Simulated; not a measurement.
**Decaying states in the gap of Mg2TeS**

How good a tunnel barrier is Mg2TeS, and along which direction does it leak most?

Program: an electronic-structure code. Level of theory: PBE DFT, plane waves, PAW files, in the first sound run; inputs show where later runs differ. Results are calculated unless marked as measured.

**1. Set-up**

It takes space group R3m (No. 160, trigonal). The conventional cell has a = 4.310 Å, b = 4.310 Å, c = 21.245 Å, α = 90.00°, β = 90.00°, γ = 120.00°. Nearest to Mg lie 3 S at 2.58 Å and 1 Te at 2.81 Å. Nearest to Mg lie 1 S at 2.47 Å and 3 Te at 2.74 Å. Nearest to Te lie 4 Mg at 2.74 to 2.81 Å. Nearest to S lie 4 Mg at 2.47 to 2.58 Å. Farther neighbours and most contacts between anions are not listed.

**2. Band edges**

The energy window and the wavevectors of the next steps follow from the band edges, so these are searched first, off the mesh as well.

Contents of input.yaml:

```yaml
crystal:
  lattice:
    - [2.1547700298, 1.2440570568, 7.081509934]
    - [-2.1547700298, 1.2440570568, 7.081509934]
    - [0.0, -2.4881141135, 7.081509934]
  atoms:
    - { symbol: Mg, position: [0.00927567, 0.00927567, 0.00927567] }
    - { symbol: Mg, position: [0.489945, 0.489945, 0.489945] }
    - { symbol: Te, position: [0.876903, 0.876903, 0.876903] }
    - { symbol: S, position: [0.373879, 0.373879, 0.373879] }
kpoints:
  mp_grid: { grid: [6, 6, 6] }
  band_path: { path: [VBM, CBM], npoints: 30 }
scf:
  occupations: { method: fixed }
hamiltonian:
  xc: pbe
output:
  eigenvalues: true
```

The run is started by

```
$ dft run input.yaml --threads 2 --pin off --max-ram 4096MiB --backend cpu --events-out ev --progress --plain --runs-dir out
```

Numbers of over 12 decimals in the logs are rounded to 6 here.

Log:

```text
basis.fft_grid_basis auto: the FFT boxes are laid along the combinations [[1, 0, -1], [0, 1, -1], [0, 0, 1]] of the cell's own vectors, 4.310, 4.310 and 7.506 Å long. The dense box has 30×30×54 points. Along the cell's own vectors, as sized, it would have 54×54×54, 3.24 times as many. Of the 6 symmetry operations that the crystal satisfies within crystal.symmetry.tolerance (time reversal apart; of a slab, those that  [...]
Engine: dft, x86_64-unknown-linux-gnu
Pseudopotentials: kind: paw
Pseudopotential: Mg, paw, valence charge 10, recommended cutoff 420 eV (normal), Mg.paw
Pseudopotential: Te, paw, valence charge 16, recommended cutoff 420 eV (normal), Te.paw
Pseudopotential: S, paw, valence charge 6, recommended cutoff 420 eV (normal), S.paw
Functional definition: PBE
  parameter kappa = 0.804
  parameter beta = 0.066725
  exchange = pbe_x(kappa = kappa, mu = beta*pi^2/3)
  correlation = pbe_c(beta = beta)
Crystal: 4 atoms, lattice volume = 113.899 Å³
Basis set: ecut = 420 eV, 2213 PW (Γ), FFT grids on a1−a3, a2−a3, a3
Bands: 26, of which v1, the nominal top of the filled ones, is band 21 counted from 1 (20 counted from 0)
Symmetry: 6 space group operations
Space group: R3m (ITA 160), of the structure as read, at distance tolerance 4.8e-5 Å
k-points: 32 of 216 (time reversal used)
Non-local potential: Mg, projectors of the file, l = 0: 3, l = 1: 2, l = 2: 1
Non-local potential: Te, projectors of the file, l = 0: 2, l = 1: 2, l = 2: 2, l = 3: 2
Non-local potential: S, projectors of the file, l = 0: 2, l = 1: 2, l = 2: 2
PAW form: soft (Blöchl's): semilocal exchange-correlation on the pseudo side does not see the compensation charge
PAW one-centre angular grid: Mg, 110 points (default); XC on 64 Gauss nodes
PAW one-centre angular grid: Te, 590 points (default); XC on 64 Gauss nodes
PAW one-centre angular grid: S, 110 points (default); XC on 64 Gauss nodes
Initial density: superposition of atomic densities (neutral atoms: chi_scale 0, normalization atom), corrected by the library's trained network
Initial wavefunctions: pseudopotential atomic-orbital guess
Functional: x = pbe(κ = 0.804, μ = 0.219515), c = pbe(β = 0.066725)
SCF iter   1: F=—  HF=-11733.983575 eV  |F-HF|=—  |Δ(HF+E_count)|=         —  Δρ=6.97e-4  dr2=1.38e-3  ethr=1.77e-3  ⟨swp⟩=5.0  Hψ=3239  notcnv=0  defer=96
preconditioner: auto → Resta (q_TF=auto, 2.310 Å⁻¹)  ε∞=3.4  [insulator: Δε(μ)=1.530 eV  Ē_g=9.023 eV  n_scr=28 (ndim 8)  ℏωp=13.9 eV  f_vac=0.063  ε∞_Penn≈3.4]
SCF iter   2: F=—  HF=-11733.980651 eV  |F-HF|=—  |Δ(HF+E_count)|=   2.92e-3  Δρ=3.90e-4  dr2=4.22e-4  ethr=3.29e-6  ⟨swp⟩=3.4  Hψ=2105  notcnv=0  defer=96
SCF iter   3: F=—  HF=-11733.980606 eV  |F-HF|=—  |Δ(HF+E_count)|=   4.48e-5  Δρ=1.58e-4  dr2=8.09e-5  ethr=1.01e-6  ⟨swp⟩=2.4  Hψ=1249  notcnv=0  defer=96
SCF iter   4: F=—  HF=-11733.980619 eV  |F-HF|=—  |Δ(HF+E_count)|=   1.22e-5  Δρ=6.96e-5  dr2=1.40e-5  ethr=1.93e-7  ⟨swp⟩=2.0  Hψ=1031  notcnv=0  defer=96
SCF iter   5: F=—  HF=-11733.980620 eV  |F-HF|=—  |Δ(HF+E_count)|=   9.23e-7  Δρ=1.54e-5  dr2=4.50e-7  ethr=3.34e-8  ⟨swp⟩=2.9  Hψ=1313  notcnv=0  defer=96
SCF iter   6: F=-11733.980620 eV  HF=-11733.980620 eV  |F-HF|=5.98e-9  |Δ(HF+E_count)|=   3.09e-7  Δρ=6.22e-6  dr2=5.04e-8  ethr=2.38e-10  ⟨swp⟩=9.6  Hψ=4080  notcnv=0
SCF 1 converged in 6 iterations: F = -11733.980620 eV  dr2 = 5.04e-8
  greatest PAW one-centre occupation: 1.000 electrons in one spin orbital (limit 2), on the Mg atom at site 1 (counted from 0), in its partial waves of l = 0
NSCF: frozen V_eff on 32 k-points
NSCF: frozen V_eff on 32 k-points
[...]
SCF converged after 6 iterations
Free energy (F): -11733.980620 eV
Harris-Foulkes:  -11733.980620 eV  (|F-HF|=5.98e-9)
Internal energy: -11733.980620 eV  (E = F + TS)
E sigma→0 (E₀):  -11733.980620 eV
Fermi energy:    4.554427 eV
--- Per-component energies (eV) ---
  E_band       = -1039.855590
  E_kinetic    = 439.190019
  E_local      = -5289.122970  (includes V_loc(G=0)·N_el)
  E_nonlocal   = -90.557397
  E_hartree    = 2305.360244
  E_xc         = -279.783648
  E_vxc        = -266.884577  (∫ρ·V_xc dr)
  E_paw        = -5848.698063  (= ΣΔE_a)
  E_vpaw       = -443.205985  (= ΣTr[D̂ρ^β])
  E_aug_tail   = -0.000195  (compensation charges beyond the density's cutoff)
  E_ewald      = -2970.368611
  E_smearing   = -0.000000  (= −TS)
  E_closure    = 0.000000  (closes the sum)
  Σ components = -11733.980620   (vs F -11733.980620, Δ=0.00e0)
--- Band table (eV; the first three rows and the last of 32) ---
  k-point 0: bands = [... 17 lower, 2.6766, 3.6250, 4.5544, 4.5544, 6.0431, 8.2785, 10.1495, 10.1495, ... 1 higher]
  k-point 1: bands = [... 17 lower, 2.5679, 3.4023, 3.5320, 4.3100, 6.9175, 8.9712, 9.5660, 9.9439, ... 1 higher]
  k-point 2: bands = [... 17 lower, 2.0363, 2.3709, 3.1055, 3.9036, 7.7923, 8.5708, 9.2237, 10.0719, ... 1 higher]
  k-point 31: bands = [... 17 lower, 2.6857, 2.6857, 4.5166, 4.5166, 7.2439, 8.5122, 9.5363, 10.4448, ... 1 higher]
```

The job ended after 33 s (2 threads of AMD EPYC 7R43, shared host; peak memory 0.41 GiB; 43 s of CPU time).

Numbers from this step:

```yaml
free_energy: -11733.9806 eV
fermi_energy: 4.554 eV
gap_on_the_k_mesh: 1.489 eV
gap_on_path: 1.489 eV, by band count; negative where bands overlap
direct_gap_on_path: 1.489 eV
edge_places_on_path: 0, 0 1/A along the path
```

Levels at VBM (eV): -3.99, -1.88, -1.88, -0.93, 0.00, 0.00, 1.49, 3.72, 5.59, 5.59, 5.75.

The searched edges give 1.49 eV, as on the mesh.

**3. Decaying states in the gap**

This step: PBE DFT, plane waves, PAW files; complex bands by layer matching along the plane's normal.

The same crystal is laid in a cell whose first two vectors span the (001) plane (indices of the standard conventional cell, whose axes can be ordered otherwise than in the bulk input). At fixed energy and wavevector in the plane the solver finds all kz, real and complex. A few wavevectors are listed, (0, 0) and (0.5, 0) in units of the plane's reciprocal vectors; the slowest state needn't be among them.

Contents of input.yaml:

```yaml
crystal:
  lattice:
    - [4.3095400596, 0.0, 0.0]
    - [2.1547700298, 3.7321711703, 0.0]
    - [2.1547700298, 1.2440570568, 7.081509934]
  atoms:
    - { symbol: Mg, position: [0.00927567, 0.00927567, 0.97217299] }
    - { symbol: Mg, position: [0.489945, 0.489945, 0.530165] }
    - { symbol: Te, position: [0.876903, 0.876903, 0.369291] }
    - { symbol: S, position: [0.373879, 0.373879, 0.878363] }
kpoints:
  mp_grid: { grid: [6, 6, 6] }
scf:
  occupations: { method: fixed }
hamiltonian:
  xc: pbe
output:
  eigenvalues: true
  transmission:
    leads: [[0, 0]]
    kpoints: [[0.0, 0.0], [0.5, 0.0]]
    e_range: [-1.0, 2.49]
    de: 0.06
```

Log:

```text
[...]
Crystal: 4 atoms, lattice volume = 113.899 Å³
Basis set: ecut = 420 eV, 2213 PW (Γ)
Bands: 26, of which v1, the nominal top of the filled ones, is band 21 counted from 1 (20 counted from 0)
Symmetry: 6 space group operations
[...]
k-points: 32 of 216 (time reversal used)
[...]
SCF iter   1: F=—  HF=-11733.983518 eV  |F-HF|=—  |Δ(HF+E_count)|=         —  Δρ=6.98e-4  dr2=1.40e-3  ethr=1.77e-3  ⟨swp⟩=5.0  Hψ=3214  notcnv=0  defer=95
[...]
SCF iter   6: F=-11733.980620 eV  HF=-11733.980620 eV  |F-HF|=3.29e-9  |Δ(HF+E_count)|=   2.96e-7  Δρ=6.59e-6  dr2=4.47e-8  ethr=2.38e-10  ⟨swp⟩=9.6  Hψ=4019  notcnv=0
SCF 1 converged in 6 iterations: F = -11733.980620 eV  dr2 = 4.47e-8
[...]
transmission: 10 of 20 steps passed
transmission: 20 of 20 steps passed
SCF converged after 6 iterations
Free energy (F): -11733.980620 eV
[...]
Internal energy: -11733.980620 eV  (E = F + TS)
E sigma→0 (E₀):  -11733.980620 eV
Fermi energy:    4.554409 eV
[...]
--- Band table (eV; the first three rows and the last of 32) ---
  k-point 0: bands = [... 17 lower, 2.6766, 3.6250, 4.5544, 4.5544, 6.0431, 8.2785, 10.1495, 10.1495, ... 1 higher]
  k-point 1: bands = [... 17 lower, 2.6789, 3.2601, 4.5449, 4.5449, 6.3793, 8.3273, 10.0989, 10.2126, ... 1 higher]
  k-point 2: bands = [... 17 lower, 2.6834, 2.6834, 4.5260, 4.5260, 6.9617, 8.4425, 9.7224, 10.3563, ... 1 higher]
  k-point 31: bands = [... 17 lower, 1.5538, 2.2128, 2.7481, 3.1581, 8.2084, 8.4142, 9.3614, 10.3188, ... 1 higher]
--- Transmission ---
  basis      : 139 plane waves across, 10 finite elements along
  points     : 2, as listed
  energies   : 59 from -1.000000 to 2.480000 eV about the Fermi level, 0.060000 eV apart; the leads are filled to 0.744335 eV, and channels, transmission and decay are at 0.740000 eV
  crystal 0  : Te1Mg2S1, at the sites [0, 0], period 7.0815 Å: whole cells are its period
    offset         : up to 0.0000 Å between an atom of the period and one for which it stands
    channels       : 0.000000e0 a spin
    conductance    : none, the energies end too early or step too widely for 300 K: set another output.transmission.e_range or a lower de, or, where they end at an eighth of basis.ecutwfc, a higher one
    slowest decay  : 0.1625 /Å at (0.0000, 0.0000)
```

The job ended after 40 s (2 threads; peak memory 0.47 GiB; 39 s of CPU time).

This step gave:

```yaml
level_to_which_the_leads_are_filled: 0.7443 eV from the Fermi level
decay_constant_at_the_filling_level_zone_centre: 0.1626 Å⁻¹
decay_constant_at_the_filling_level_slowest_listed_point: 0.1625 Å⁻¹
```

K parallel (0, 0); values up to 1.5 1/Å, a degenerate pair printed once or twice; energies at which all values exceed this have no row. Table of Im kz of the slowest decaying states by energy, zero at the highest filled level on the SCF mesh:

```
energy (eV)  decay 1 (Å⁻¹)  decay 2 (Å⁻¹)  decay 3 (Å⁻¹)  decay 4 (Å⁻¹)
      -1.00          0.655           1.22           1.23              -
      -0.82         0.0730          0.633           1.21           1.21
      -0.64          0.114          0.600           1.19           1.20
      -0.46          0.138          0.552           1.17           1.19
      -0.28          0.155          0.475           1.15           1.17
      -0.16          0.162          0.385           1.14           1.16
       0.02          0.170          0.189           1.12           1.15
       0.20          0.174          0.435           1.10           1.13
       0.38          0.174          0.512           1.08           1.12
       0.56          0.170          0.556           1.06           1.10
       0.74          0.163          0.584           1.04           1.08
       0.92          0.150          0.603           1.02           1.07
       1.10          0.131          0.617          0.973           1.03
       1.28          0.101          0.625          0.922           1.03
       1.46         0.0391          0.631          0.879           1.01
       1.64          0.633          0.838          0.992           1.04
       1.76          0.633          0.811          0.979           1.03
       1.94          0.632          0.771          0.959           1.02
       2.12          0.629          0.730          0.939           1.01
       2.30          0.624          0.688          0.918           1.00
       2.48          0.618          0.644          0.896          0.990
```

K parallel (0.5, 0); values up to 1.5 1/Å, a degenerate pair printed once or twice; energies at which all values exceed this have no row. Im kz of the slowest decaying states against energy, zero at the highest filled level on the SCF mesh:

```
energy (eV)  decay 1 (Å⁻¹)  decay 2 (Å⁻¹)  decay 3 (Å⁻¹)  decay 4 (Å⁻¹)
    -1.0000          0.106          0.279          0.306          0.980
    -0.7600          0.176          0.321          0.952              -
    -0.5200          0.216          0.289          0.331          0.923
    -0.2200          0.247          0.337          0.401          0.886
     0.0200          0.264          0.338          0.447          0.855
     0.2600          0.275          0.335          0.478          0.823
     0.5000          0.282          0.329          0.499          0.789
     0.7400          0.284          0.320          0.513          0.754
     0.9800          0.284          0.307          0.522          0.718
     1.2200          0.280          0.290          0.527          0.680
     1.5200          0.261          0.270          0.529          0.629
     1.7600          0.229          0.259          0.527          0.586
     2.0000          0.185          0.244          0.523          0.540
     2.2400          0.110          0.225          0.491          0.516
```

At the listed wavevectors the last open channel is at -0.76 eV and the next at +1.52 eV on the grid, wider than the gap, since narrow bands can fall between grid energies. At +0.74 eV, the grid energy nearest the filling level (the middle of the gap on the SCF mesh), the slowest state at the listed wavevectors decays with κ = 0.163 Å⁻¹, its amplitude falling by e over 6.2 Å. Through 1 nm of this crystal that state's transmission falls by exp(−2 × 0.163 Å⁻¹ × 10 Å) = 0.039.

**4. Decay over the two-dimensional zone**

The listed points could miss the slowest state, so one energy near mid-gap is solved on a mesh of 14×14.

Changes to input.yaml since step 3:

```diff
@@ -18,6 +18,2 @@
   eigenvalues: true
-  transmission:
-    leads: [[0, 0]]
-    kpoints: [[0.0, 0.0], [0.5, 0.0]]
-    e_range: [-1.0, 2.49]
-    de: 0.06
+  transmission: { leads: [[0, 0]], kmesh: [14, 14], e_range: [0.74, 0.75], de: 0.05 }
```

Log:

```text
[...]
Crystal: 4 atoms, lattice volume = 113.899 Å³
Basis set: ecut = 420 eV, 2213 PW (Γ)
Bands: 26, of which v1, the nominal top of the filled ones, is band 21 counted from 1 (20 counted from 0)
Symmetry: 6 space group operations
[...]
k-points: 32 of 216 (time reversal used)
[...]
SCF iter   1: F=—  HF=-11733.983518 eV  |F-HF|=—  |Δ(HF+E_count)|=         —  Δρ=6.98e-4  dr2=1.40e-3  ethr=1.77e-3  ⟨swp⟩=5.0  Hψ=3214  notcnv=0  defer=95
[...]
SCF iter   6: F=-11733.980620 eV  HF=-11733.980620 eV  |F-HF|=3.29e-9  |Δ(HF+E_count)|=   2.96e-7  Δρ=6.59e-6  dr2=4.47e-8  ethr=2.38e-10  ⟨swp⟩=9.6  Hψ=4019  notcnv=0
SCF 1 converged in 6 iterations: F = -11733.980620 eV  dr2 = 4.47e-8
[...]
transmission: 36 of 216 steps passed
transmission: 72 of 216 steps passed
[...]
transmission: 216 of 216 steps passed
SCF converged after 6 iterations
Free energy (F): -11733.980620 eV
[...]
Internal energy: -11733.980620 eV  (E = F + TS)
E sigma→0 (E₀):  -11733.980620 eV
Fermi energy:    4.554409 eV
[...]
--- Band table (eV; the first three rows and the last of 32) ---
  k-point 0: bands = [... 17 lower, 2.6766, 3.6250, 4.5544, 4.5544, 6.0431, 8.2785, 10.1495, 10.1495, ... 1 higher]
  k-point 1: bands = [... 17 lower, 2.6789, 3.2601, 4.5449, 4.5449, 6.3793, 8.3273, 10.0989, 10.2126, ... 1 higher]
  k-point 2: bands = [... 17 lower, 2.6834, 2.6834, 4.5260, 4.5260, 6.9617, 8.4425, 9.7224, 10.3563, ... 1 higher]
  k-point 31: bands = [... 17 lower, 1.5538, 2.2128, 2.7481, 3.1581, 8.2084, 8.4142, 9.3614, 10.3188, ... 1 higher]
--- Transmission ---
  basis      : 139 plane waves across, 9 finite elements along
  points     : 24, standing for a mesh of 14 x 14
  energies   : 1 from 0.740000 to 0.740000 eV about the Fermi level; the leads are filled to 0.744335 eV, and channels, transmission and decay are at 0.740000 eV
  crystal 0  : Te1Mg2S1, at the sites [0, 0], period 7.0815 Å: whole cells are its period
[...]
channels       : 0.000000e0 a spin
    conductance    : none, crystal 0 has no channel at the energies, or these end too early or step too widely for 300 K: set another output.transmission.e_range or a lower de, or, where they end at an eighth of basis.ecutwfc, a higher one
    slowest decay  : 0.1625 /Å at (0.0000, 0.0000)
```

Elapsed: 30 s, on 2 threads; peak memory 0.54 GiB; 42 s of CPU time.

This step gave:

| Item | Value |
| --- | --- |
| least decay constant on the mesh | 0.1625 Å⁻¹ |

Slowest decay constant (1/Å; 0 where a channel is open) over k1 and k2. At 0.7400 eV from the Fermi level.

Values, 14 rows by 14 columns:
```
0.319 0.326 0.340 0.359 0.340 0.326 0.319 0.291 0.327 0.356 0.387 0.356 0.327 0.291
0.331 0.340 0.351 0.351 0.340 0.331 0.327 0.295 0.329 0.383 0.383 0.329 0.295 0.327
0.351 0.359 0.351 0.359 0.351 0.356 0.329 0.299 0.326 0.362 0.326 0.299 0.329 0.356
0.351 0.340 0.340 0.351 0.387 0.383 0.326 0.293 0.302 0.302 0.293 0.326 0.383 0.387
0.331 0.326 0.331 0.356 0.383 0.362 0.302 0.257 0.243 0.257 0.302 0.362 0.383 0.356
0.319 0.319 0.327 0.329 0.326 0.302 0.243 0.195 0.195 0.243 0.302 0.326 0.329 0.327
0.284 0.291 0.295 0.299 0.293 0.257 0.195 0.163 0.195 0.257 0.293 0.299 0.295 0.291
0.319 0.327 0.329 0.326 0.302 0.243 0.195 0.195 0.243 0.302 0.326 0.329 0.327 0.319
0.331 0.356 0.383 0.362 0.302 0.257 0.243 0.257 0.302 0.362 0.383 0.356 0.331 0.326
0.351 0.387 0.383 0.326 0.293 0.302 0.302 0.293 0.326 0.383 0.387 0.351 0.340 0.340
0.351 0.356 0.329 0.299 0.326 0.362 0.326 0.299 0.329 0.356 0.351 0.359 0.351 0.359
0.331 0.327 0.295 0.329 0.383 0.383 0.329 0.295 0.327 0.331 0.340 0.351 0.351 0.340
0.319 0.291 0.327 0.356 0.387 0.356 0.327 0.291 0.319 0.326 0.340 0.359 0.340 0.326
0.284 0.319 0.331 0.351 0.351 0.331 0.319 0.284 0.319 0.331 0.351 0.351 0.331 0.319
```
Columns: k1 (b1) from -0.5 to 0.429; rows upwards: k2 (b2) from -0.5 to 0.429.

The least value on the mesh is 0.163 Å⁻¹ at +0.74 eV. At that energy the listed points give about 0.163 Å⁻¹ by interpolation, so the mesh holds no clearly slower state.

(Continued in part 2 of 2.)

[Logs are printed without paths, hosts, clocks, repeated set-up lines and the standing remarks that a program may print on its own settings, such as how far it seeks lower states.]

[Hosts, paths, dates, database ids (printed as entryN), source tags and the programs' standing remarks are cut or masked in the printed files.]
